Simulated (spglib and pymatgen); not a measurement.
Space group Pmn2₁ (No. 31); a = 7.563 Å, b = 6.527 Å, c = 6.257 Å, α = 90.00°, β = 90.00°, γ = 90.00°

| atom | site | symmetry | x | y | z |
|---|---|---|---|---|---|
| Cu | 4b | 1 | 0.2478 | 0.6715 | 0.0074 |
| Cu | 2a | m.. | 0.5000 | 0.1665 | 0.0042 |
| Sb | 2a | m.. | 0.0000 | 0.1685 | 0.0040 |
| S | 4b | 1 | 0.2366 | 0.6553 | 0.3708 |
| S | 2a | m.. | 0.0000 | 0.1689 | 0.3957 |
| S | 2a | m.. | 0.5000 | 0.1813 | 0.3686 |

Q: Decompose the zone-centre vibrations into irreducible representations and say which are IR or Raman active.

A: Point group mm2, 16 atoms in the primitive cell, 48 modes. Γ = 14A1 + 10A2 + 10B1 + 14B2. Acoustic: A1 + B1 + B2. IR active: 13A1 + 9B1 + 13B2. Raman active: 13A1 + 10A2 + 9B1 + 13B2. Silent: none. (Labels as in phonopy's character tables, standard setting.)

Q: State what symmetry allows for the dielectric, piezoelectric and elastic tensors.

A: 
```
Quantity                                                                                Value
------------------------  -------------------------------------------------------------------
Point group                                                                               mm2
Centre of inversion                                                                        no
Chiral (Sohncke) group                                                                     no
Spontaneous polarisation                                                allowed, components z
Dielectric tensor                                       3 independent; non-zero ε11, ε22, ε33
Piezoelectric tensor                          5 independent; non-zero d15, d24, d31, d32, d33
Elastic tensor            9 independent; non-zero C11, C12, C13, C22, C23, C33, C44, C55, C66
```

(Cartesian frame: a along x, b in the xy plane; Voigt indices.)

The structure is the DFT-relaxed one (GGA, GGA+U or r2SCAN) of Materials Project entry mp-22171. Analysis: spglib and pymatgen, 0.01 Å.
